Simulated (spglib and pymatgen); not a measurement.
```cif
data_AgSn2Tb
_chemical_formula_sum 'Tb1 Ag1 Sn2'
_space_group_name_H-M_alt 'P4/mmm'
_space_group_IT_number 123
_space_group_name_Hall '-P 4 2'
_cell_length_a 4.62828
_cell_length_b 4.62828
_cell_length_c 4.38819
_cell_angle_alpha 90.000
_cell_angle_beta 90.000
_cell_angle_gamma 90.000
loop_
_atom_site_label
_atom_site_type_symbol
_atom_site_symmetry_multiplicity
_atom_site_Wyckoff_symbol
_atom_site_fract_x
_atom_site_fract_y
_atom_site_fract_z
_atom_site_occupancy
Tb1 Tb 1 a 0.00000 0.00000 0.00000 1
Ag1 Ag 1 c 0.50000 0.50000 0.00000 1
Sn1 Sn 2 e 0.00000 0.50000 0.50000 1
```

Decompose the zone-centre vibrations into irreducible representations and say which are IR or Raman active.

Point group 4/mmm, 4 atoms in the primitive cell, 12 modes. Γ = 3A2u + B2u + 4Eu. Acoustic: A2u + Eu. IR active: 2A2u + 3Eu. Raman active: none. Silent: B2u. (Labels as in phonopy's character tables, standard setting.)

Coordinates from mp-1217615 of the Materials Project (computed, not measured). (spglib and pymatgen; tolerance 0.01 Å.)
